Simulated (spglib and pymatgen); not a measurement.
```cif
data_Na4O20P4Ti4
_chemical_formula_sum 'Na4 Ti4 P4 O20'
_space_group_name_H-M_alt 'P21/c'
_space_group_IT_number 14
_space_group_name_Hall '-P 2ybc'
_cell_length_a 6.72610
_cell_length_b 8.58280
_cell_length_c 7.21026
_cell_angle_alpha 90.000
_cell_angle_beta 115.387
_cell_angle_gamma 90.000
loop_
_atom_site_label
_atom_site_type_symbol
_atom_site_symmetry_multiplicity
_atom_site_Wyckoff_symbol
_atom_site_fract_x
_atom_site_fract_y
_atom_site_fract_z
_atom_site_occupancy
Na1 Na 4 e 0.75050 0.07900 0.22750 1
Ti1 Ti 4 e 0.24850 0.25730 0.01690 1
P1 P 4 e 0.74960 0.42940 0.24940 1
O1 O 4 e 0.24770 0.31760 0.24800 1
O2 O 4 e 0.33730 0.03330 0.12340 1
O3 O 4 e 0.15900 0.03130 0.37510 1
O4 O 4 e 0.06950 0.81800 0.10420 1
O5 O 4 e 0.56350 0.32170 0.10080 1
```

Problem. Which lines does a powder of this crystal give with Cu Kα radiation (λ = 1.54184 Å)?

Solution. Simulated powder pattern, Cu Kα, λ = 1.54184 Å (kinematic, ideal powder, no thermal factors, no anomalous dispersion; the 30 strongest lines at most, above 1 %, up to 2θ = 90°):

| 2θ (°) | d (Å) | I/Imax (%) | hkl |
|---|---|---|---|
| 17.89 | 4.959 | 41 | (110) |
| 18.30 | 4.847 | 21 | (-1 1 1) |
| 24.85 | 3.584 | 11 | (021) |
| 26.12 | 3.412 | 11 | (111) |
| 26.99 | 3.304 | 100 | (-1 1 2) |
| 29.40 | 3.038 | 73 | (200) |
| 34.57 | 2.594 | 39 | (022) |
| 34.66 | 2.588 | 54 | (130) |
| 39.75 | 2.268 | 19 | (131) |
| 41.98 | 2.152 | 5.5 | (-3 1 1) |
| 42.56 | 2.124 | 15 | (-3 1 2) |
| 44.45 | 2.038 | 6.6 | (041) |
| 44.84 | 2.021 | 7.7 | (-2 2 3) |
| 46.04 | 1.971 | 12 | (310) |
| 50.97 | 1.792 | 8.5 | (042) |
| 51.02 | 1.790 | 11 | (-2 0 4) |
| 52.84 | 1.733 | 15 | (-2 4 2) |
| 53.73 | 1.706 | 20 | (222) |
| 55.59 | 1.653 | 22 | (330) |
| 59.05 | 1.564 | 5.7 | (-4 2 2) |
| 59.74 | 1.548 | 11 | (-1 5 2) |
| 60.99 | 1.519 | 5.7 | (400) |
| 61.49 | 1.508 | 16 | (-1 3 4) |
| 63.34 | 1.468 | 11 | (-4 0 4) |
| 64.80 | 1.439 | 7.7 | (-3 3 4) |
| 66.37 | 1.409 | 8.3 | (152) |
| 69.55 | 1.352 | 10 | (-3 5 2) |
| 73.12 | 1.294 | 6.4 | (260) |
| 74.25 | 1.277 | 7.7 | (134) |
| 87.13 | 1.119 | 5.3 | (530) |

Coordinates from mp-6358 of the Materials Project (computed, not measured). (spglib and pymatgen; tolerance 0.01 Å.)
